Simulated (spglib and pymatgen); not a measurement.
VCo2Ni: trigonal, a = 5.0127 Å, b = 5.0127 Å, c = 18.1251 Å, α = 90.00°, β = 90.00°, γ = 120.00°.

**Question.** Compute d for (-1 -1 2) and (320) and their interplanar angle.

**Answer.** d(-1 -1 2) = 2.416 Å, d(320) = 0.996 Å, angle between normals 163.2°; both lie in the zone [-4 6 1].

**Question.** Give the spacings of the planes (3 -2 2) and (3 -1 -2) and the angle between them.

**Answer.** d(3 -2 2) = 1.615 Å, d(3 -1 -2) = 1.615 Å, angle between normals 29.8°; both lie in the zone [241].

**Question.** Give the spacings of the planes (013) and (1 -1 3) and the angle between them.

**Answer.** d(013) = 3.525 Å, d(1 -1 3) = 3.525 Å, angle between normals 89.4°; both lie in the zone [6 3 -1].

Structure: Materials Project mp-1102168, relaxed with DFT. Analysis: spglib and pymatgen, 0.01 Å.
